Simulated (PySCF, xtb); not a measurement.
disilanyl anion (H₅Si₂), SMILES [SiH2-][SiH3], charge -1.

GFN2-xTB (xtb 6.7.1) at its own geometry gives an orbital gap of 3.21 eV.

Geometry: PBE0-D3(BJ)/def2-SVPD.

### Question
What does PBE/def2-TZVPD (PySCF) give? (An estimate is asked for; the answer gives what the named calculation found.)

### Answer
gap 3.14 eV (levels 0.25 and 3.40 eV).
